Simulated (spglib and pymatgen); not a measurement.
```cif
data_C4B4Er2
_chemical_formula_sum 'Er2 B4 C4'
_space_group_name_H-M_alt 'P4/mbm'
_space_group_IT_number 127
_space_group_name_Hall '-P 4 2ab'
_cell_length_a 5.31561
_cell_length_b 5.31561
_cell_length_c 3.50919
_cell_angle_alpha 90.000
_cell_angle_beta 90.000
_cell_angle_gamma 90.000
loop_
_atom_site_label
_atom_site_type_symbol
_atom_site_symmetry_multiplicity
_atom_site_Wyckoff_symbol
_atom_site_fract_x
_atom_site_fract_y
_atom_site_fract_z
_atom_site_occupancy
Er1 Er 2 a 0.00000 0.00000 0.00000 1
B1 B 4 h 0.13600 0.36400 0.50000 1
C1 C 4 h 0.33735 0.16265 0.50000 1
```

Question: How many optical modes are there at Γ, of which symmetry, and which show in IR and Raman spectra?

Answer: Point group 4/mmm, 10 atoms in the primitive cell, 30 modes. Γ = 2A1g + 2A2g + 2B1g + 2B2g + 2Eg + A1u + 3A2u + 2B1u + 6Eu. Acoustic: A2u + Eu. IR active: 2A2u + 5Eu. Raman active: 2A1g + 2B1g + 2B2g + 2Eg. Silent: 2A2g + A1u + 2B1u. (Labels as in phonopy's character tables, standard setting.)

Question: State what symmetry allows for the dielectric, piezoelectric and elastic tensors.

Answer: 
```
Quantity                                                                                Value
------------------------  -------------------------------------------------------------------
Point group                                                                             4/mmm
Centre of inversion                                                                       yes
Chiral (Sohncke) group                                                                     no
Spontaneous polarisation                                                            forbidden
Dielectric tensor                                       2 independent; non-zero ε11, ε22, ε33
Piezoelectric tensor                                                                 all zero
Elastic tensor            6 independent; non-zero C11, C12, C13, C22, C23, C33, C44, C55, C66
```

(Cartesian frame: a along x, b in the xy plane; Voigt indices.)

The structure is the DFT-relaxed one (GGA, GGA+U or r2SCAN) of Materials Project entry mp-10856. Analysis: spglib and pymatgen, 0.01 Å.
